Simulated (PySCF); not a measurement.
Gas-phase reaction: In2O + 2 OH ⇌ 2 InH + 3 O

Energies from PySCF (xtb for GFN2), thermal terms from the rigid-rotor harmonic-oscillator model, ideal gas at 1 bar. † marks an energy on the PBE0/def2-TZVP geometry and frequencies; other levels use their own. Open shells (unrestricted): OH (multiplicity 2), O (multiplicity 3); the rest are closed-shell singlets. GFN2 has no spin-polarisation term. Spin-orbit splitting is ignored; it lowers the true energy and changes the entropy of OH, O. In: scalar-relativistic def2 core potential, no spin-orbit coupling. InH: computed as isolated molecules; such fragments, hydroxides, amides, oligomers or adducts are transient or little studied in the gas.

HF/def2-TZVP† gives ΔH°(298 K) = 608 kJ.

### Question
What do GFN2-xTB, PBE0/def2-TZVP, ωB97X-V/def2-TZVP† give?

### Answer
GFN2-xTB: 1873 kJ; PBE0/def2-TZVP: 1085 kJ; ωB97X-V/def2-TZVP†: 1098 kJ. For scale, ΔH°(298 K) is 608 kJ at this level, 1097 kJ at ωB97M-V/def2-TZVP†, and runs from 608 to 1873 kJ over the 18 levels computed.
